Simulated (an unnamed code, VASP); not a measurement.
# Cross-check of TiGe between VASP and the unnamed code

Wanted: the spread between two codes on one cell, functional and k mesh. The cell is invented: As first built, before any earlier steps moved the atoms: it takes the ZrC structure with all of its atoms replaced by other elements, volume scaled by an estimate. It may not be a known or stable phase. The cell comes out of the VASP series on this material, whose earlier steps may have relaxed, scaled or displaced it; both programs get it as it stands.

Method: plane waves, with VASP 6.6.1 beside it; band structure at HSE06, in the unnamed code.

## Step 1: Set-up

Symmetry: Fm-3m, No. 225, cubic system. The conventional cell has a = 5.188 Å, b = 5.188 Å, c = 5.188 Å, α = 90.00°, β = 90.00°, γ = 90.00°. Nearest to Ge lie 6 Ti at 2.59 Å. Nearest to Ti lie 6 Ge at 2.59 Å. As first built, before any earlier steps moved the atoms: sites of the ZrC structure (space group 225) filled with other elements, volume scaled by an estimate. Farther neighbours are not listed.

As a file:

```cif
data_structure
_symmetry_space_group_name_H-M 'P 1'
_symmetry_Int_Tables_number 1
_cell_length_a 3.6683
_cell_length_b 3.6683
_cell_length_c 3.6683
_cell_angle_alpha 60.000
_cell_angle_beta 60.000
_cell_angle_gamma 60.000
_cell_volume 34.90
loop_
_atom_site_label
_atom_site_type_symbol
_atom_site_fract_x
_atom_site_fract_y
_atom_site_fract_z
_atom_site_occupancy
Ge1 Ge 0.00000 0.00000 0.00000 1
Ti2 Ti 0.50000 0.50000 0.50000 1
```

## Step 2: VASP: band structure, HSE06

The same path points are solved in both programs, so levels can be compared one by one.

Lines of VASP's logs that name or quote its potential files are left out.

INCAR reads:

```
SYSTEM = TiGe
PREC = Accurate
ENCUT = 410
EDIFF = 1E-06
NELM = 100
ISMEAR = 0
SIGMA = 0.02
LREAL = .FALSE.
ALGO = Normal
LHFCALC = .TRUE.
AEXX = 0.25
GGA = PE
HFSCREEN = 0.2
LASPH = .TRUE.
PRECFOCK = Fast
LORBIT = 11
LWAVE = .FALSE.
LCHARG = .FALSE.
KPAR = 4
```

POSCAR reads:

```
TiGe
1.0
    0.0000000000      2.5938850660      2.5938850660
    2.5938850660      0.0000000000      2.5938850660
    2.5938850660      2.5938850660      0.0000000000
Ge Ti
1 1
Direct
    0.0000000000      0.0000000000      0.0000000000
    0.5000000000      0.5000000000      0.5000000000
```

KPOINTS reads:

```
Automatic mesh
0
Gamma
5 5 5
0 0 0
```

KPOINTS_OPT reads:

```
Line mode
6
Line-mode
Reciprocal
  0.00000000   0.00000000   0.00000000 GAMMA
  0.50000000   0.00000000   0.50000000 X

  0.50000000   0.00000000   0.50000000 X
  0.50000000   0.25000000   0.75000000 W

  0.50000000   0.25000000   0.75000000 W
  0.37500000   0.37500000   0.75000000 K

  0.37500000   0.37500000   0.75000000 K
  0.00000000   0.00000000   0.00000000 GAMMA

  0.00000000   0.00000000   0.00000000 GAMMA
  0.50000000   0.50000000   0.50000000 L

  0.50000000   0.50000000   0.50000000 L
  0.62500000   0.25000000   0.62500000 U

  0.62500000   0.25000000   0.62500000 U
  0.50000000   0.25000000   0.75000000 W

  0.50000000   0.25000000   0.75000000 W
  0.50000000   0.50000000   0.50000000 L

  0.50000000   0.50000000   0.50000000 L
  0.37500000   0.37500000   0.75000000 K

  0.62500000   0.25000000   0.62500000 U
  0.50000000   0.00000000   0.50000000 X
```

Potentials, in the order of the species: Ge_d and Ti_sv (PBE family, release 64).

Launch:

```
$ mpirun -np 4 vasp_std
```

Numbers of over 12 decimals in the logs are rounded to 6 here.

What it wrote:

```text
[banner, memory and clock lines left out]
running    4 mpi-ranks, on    1 nodes
 distrk:  each k-point on    1 cores,    4 groups
 distr:  one band on    1 cores,    1 groups

 POSCAR found type information on POSCAR GeTi
 POSCAR found :  2 types and       2 ions
 LDA part: xc-table for (Slater+PW92), standard interpolation
 found WAVECAR, reading the header
 POSCAR, INCAR and KPOINTS ok, starting setup
 FFT: planning ... GRIDC
 FFT: planning ... GRID_SOFT
 FFT: planning ... GRID
 reading WAVECAR
 the WAVECAR file was read successfully
 initial charge from wavefunction
 entering main loop
       N       E                     dE             d eps       ncg     rms          rms(c)
DAV:   1    -0.159637525093E+02   -0.15964E+02   -0.18132E+00   403   0.154E+01    0.238E+00
DAV:   2    -0.158478476000E+02    0.11590E+00   -0.50756E-01   395   0.926E+00    0.609E-01
DAV:   3    -0.158765343070E+02   -0.28687E-01   -0.10869E-01   443   0.209E+00    0.796E-01
DAV:   4    -0.158682473139E+02    0.82870E-02   -0.45227E-02   363   0.259E+00    0.360E-01
DAV:   5    -0.158705294108E+02   -0.22821E-02   -0.10252E-02   451   0.578E-01    0.288E-01
DAV:   6    -0.158700489738E+02    0.48044E-03   -0.43065E-03   354   0.878E-01    0.110E-01
DAV:   7    -0.158710248750E+02   -0.97590E-03   -0.19968E-03   478   0.290E-01    0.105E-01
DAV:   8    -0.158719180441E+02   -0.89317E-03   -0.81743E-04   391   0.258E-01    0.579E-02
DAV:   9    -0.158718175819E+02    0.10046E-03   -0.27733E-04   497   0.128E-01    0.322E-02
DAV:  10    -0.158717406363E+02    0.76946E-04   -0.12453E-04   438   0.559E-02    0.170E-02
DAV:  11    -0.158716757545E+02    0.64882E-04   -0.14102E-04   412   0.349E-02    0.111E-02
DAV:  12    -0.158716176962E+02    0.58058E-04   -0.14567E-04   322   0.181E-02    0.115E-02
DAV:  13    -0.158715679529E+02    0.49743E-04   -0.15272E-04   335   0.214E-02    0.138E-02
DAV:  14    -0.158715265010E+02    0.41452E-04   -0.15304E-04   325   0.273E-02    0.159E-02
[...]
DAV:  27    -0.158712033031E+02    0.30518E-04   -0.10747E-05   293   0.138E-02    0.846E-03
DAV:  28    -0.158711786042E+02    0.24699E-04   -0.64386E-06   283   0.108E-02    0.679E-03
DAV:  29    -0.158711602570E+02    0.18347E-04   -0.36802E-06   242   0.853E-03    0.530E-03
DAV:  30    -0.158711476776E+02    0.12579E-04   -0.20483E-06   226   0.669E-03    0.404E-03
DAV:  31    -0.158711395412E+02    0.81364E-05   -0.11134E-06   225   0.538E-03    0.304E-03
DAV:  32    -0.158711347821E+02    0.47591E-05   -0.58797E-07   225   0.424E-03    0.225E-03
DAV:  33    -0.158711323293E+02    0.24527E-05   -0.29874E-07   209   0.324E-03    0.166E-03
DAV:  34    -0.158711313494E+02    0.97990E-06   -0.15320E-07   210   0.252E-03
   1 F= -.15871131E+02 E0= -.15870807E+02  d E =-.648208E-03
 Start KPOINTS_OPT (optional k-point list driver)
k-point batch [1-10\60]
       N       E                     dE             ncg
DAV:   1    -0.208227971953E+04   -0.83823E+04      343
DAV:   2    -0.418803153751E+04   -0.21058E+04      349
DAV:   3    -0.444294515099E+04   -0.25491E+03      530
DAV:   4    -0.446313474762E+04   -0.20190E+02      432
DAV:   5    -0.446520190969E+04   -0.20672E+01      514
DAV:   6    -0.446538027327E+04   -0.17836E+00      418
DAV:   7    -0.446540078153E+04   -0.20508E-01      507
DAV:   8    -0.446540348228E+04   -0.27007E-02      436
DAV:   9    -0.446540385684E+04   -0.37456E-03      348
DAV:  10    -0.446540391062E+04   -0.53783E-04      355
DAV:  11    -0.446540391858E+04   -0.79587E-05      354
DAV:  12    -0.446540391979E+04   -0.12099E-05      356
DAV:  13    -0.446540391998E+04   -0.18765E-06      355
[...]
k-point batch [51-60\60]
       N       E                     dE             ncg
DAV:   1    -0.227836790111E+04   -0.11366E+05      374
DAV:   2    -0.426212678171E+04   -0.19838E+04      356
DAV:   3    -0.449696265324E+04   -0.23484E+03      502
DAV:   4    -0.451627273538E+04   -0.19310E+02      473
DAV:   5    -0.451785466161E+04   -0.15819E+01      509
DAV:   6    -0.451795874395E+04   -0.10408E+00      444
DAV:   7    -0.451796989273E+04   -0.11149E-01      508
DAV:   8    -0.451797137165E+04   -0.14789E-02      437
DAV:   9    -0.451797158304E+04   -0.21139E-03      357
DAV:  10    -0.451797161396E+04   -0.30915E-04      356
DAV:  11    -0.451797161857E+04   -0.46138E-05      342
DAV:  12    -0.451797161928E+04   -0.70548E-06      340
```

From OUTCAR (step 2):

```text
ion  position               nearest neighbor table
   1  0.000  0.000  0.000-   2 2.59   2 2.59   2 2.59   2 2.59   2 2.59   2 2.59
   2  0.500  0.500  0.500-   1 2.59   1 2.59   1 2.59   1 2.59   1 2.59   1 2.59

  LATTYP: Found a face centered cubic cell.
 ALAT       =     5.1877701320

 Subroutine GETGRP returns: Found 48 space group operations
 (whereof 48 operations were pure point group operations)

The static configuration has the point symmetry O_h .

 Found     10 irreducible k-points:

   k-points           NKPTS =     10   k-points in BZ     NKDIM =    125   number of bands    NBANDS=     17

   dimension x,y,z NGX =    24 NGY =   24 NGZ =   24
   dimension x,y,z NGXF=    48 NGYF=   48 NGZF=   48

   ENCUT  =  410.0 eV  30.13 Ry    5.49 a.u.   6.06  6.06  6.06*2*pi/ulx,y,z

   NELECT =      26.0000    total number of electrons

 k-points in reciprocal lattice and weights: Automatic mesh
   0.00000000  0.00000000  0.00000000       0.008
   0.20000000  0.00000000  0.00000000       0.064
   0.40000000  0.00000000  0.00000000       0.064
   0.20000000  0.20000000  0.00000000       0.048
   0.40000000  0.20000000  0.00000000       0.192
  -0.40000000  0.20000000  0.00000000       0.192
  -0.20000000  0.20000000  0.00000000       0.096
   0.40000000  0.40000000  0.00000000       0.048
  -0.40000000  0.40000000  0.00000000       0.096
  -0.40000000  0.40000000  0.20000000       0.192

  exchange ACFDT corr.  =         0.00000000  see jH, gK, PRB 81, 115126

 average (electrostatic) potential at core
       1 -63.5941       2 -68.3950

 E-fermi :   7.6611

 k-point     1 :       0.0000    0.0000    0.0000
  band No.  band energies     occupation
    ...
      6     -19.5022      2.00000
      7     -19.4764      2.00000
      8     -19.4754      2.00000
      9     -19.4735      2.00000
     10      -4.6105      2.00000
     11       8.0680      0.00000
     12       8.0730      0.00000
     13       8.0976      0.00000
     14       8.1231      0.00000
     15       8.2308      0.00000
    ...

 k-point     2 :       0.2000    0.0000    0.0000
  band No.  band energies     occupation
    ...
      9     -19.4696      2.00000
     10      -3.8870      2.00000
     11       6.1313      2.00000
     12       6.7248      2.00000
     13       6.7362      2.00000
     14       8.6017      0.00000
     15       8.6389      0.00000
     16      10.4012      0.00000
     17      12.9396      0.00000

 k-point     3 :       0.4000    0.0000    0.0000
  band No.  band energies     occupation
    ...
      9     -19.4620      2.00000
     10      -2.0329      2.00000
     11       2.5922      2.00000
     12       5.4897      2.00000
     13       5.4973      2.00000
     14       9.5824      0.00000
     15       9.6045      0.00000
     16      10.4775      0.00000
     17      14.0807      0.00000

  energy-cutoff  :      410.00
  volume of cell :       34.90
      direct lattice vectors                 reciprocal lattice vectors
     0.000000000  2.593885066  2.593885066    -0.192761047  0.192761047  0.192761047
     2.593885066  0.000000000  2.593885066     0.192761047 -0.192761047  0.192761047
     2.593885066  2.593885066  0.000000000     0.192761047  0.192761047 -0.192761047

 POSITION                                       TOTAL-FORCE (eV/Angst)
 -----------------------------------------------------------------------------------
      0.00000      0.00000      0.00000        -0.000000     -0.000000     -0.000000
      2.59389      2.59389      2.59389         0.000000      0.000000      0.000000
 -----------------------------------------------------------------------------------
    total drift:                               -0.000000      0.000001      0.000001

  FREE ENERGIE OF THE ION-ELECTRON SYSTEM (eV)
  ---------------------------------------------------
  free  energy   TOTEN  =       -15.8711313494 eV

  energy  without entropy=      -15.8704831414  energy(sigma->0) =      -15.87080725

 total charge
# of ion       s       p       d       tot
------------------------------------------
    1        1.152   1.415  10.007  12.573
    2        2.156   6.127   1.866  10.149
--------------------------------------------------
tot          3.307   7.542  11.872  22.722

[... 3 further parts left out ...]
```

Spin-orbit coupling is off here; it would split degenerate levels.

(Part 1 of 2 ends here.)

[Lines on the potential files, build, host, timing and source positions are cut from VASP's logs without a mark.]

[Logs are printed without paths, hosts, clocks, repeated set-up lines and the standing remarks that a program may print on its own settings, such as how far it seeks lower states.]

[Hosts, paths, dates, database ids (printed as entryN), source tags and the programs' standing remarks are cut or masked in the printed files.]
